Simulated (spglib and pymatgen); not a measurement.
```
CeNdAl2O6
1.0
    3.78577    -3.78616     0.00000
    3.78577     3.78616     0.00000
   -3.75494     0.00000     3.81199
Ce Nd Al O
1 1 2 6
Direct
  0.24916   0.24916   0.49894
  0.75251   0.75251   0.50222
  0.00026   0.49978   0.00000
  0.49978   0.00026   0.00000
  0.78587   0.21095   0.99703
  0.21095   0.78587   0.99703
  0.76608   0.23222   0.49987
  0.23222   0.76608   0.49987
  0.30439   0.30439   0.03429
  0.69878   0.69878   0.97076
```

Problem. Compute the reciprocal basis b1, b2, b3 (a_i·b_j = 2π δ_ij).

Solution. rows in 1/Å:
```
 0.8298  -0.8298   0.8174
 0.8298   0.8298   0.8174
 0.0000   0.0000   1.6483
```

Zone volume 2.270 Å⁻³.

Problem. How many irreducible k-points remain of a Γ-centred 8×8×9 mesh, with time reversal?

Solution. 165 of 576.

Structure: Materials Project mp-1226589, relaxed with DFT. Worked out with spglib and pymatgen to 0.01 Å.
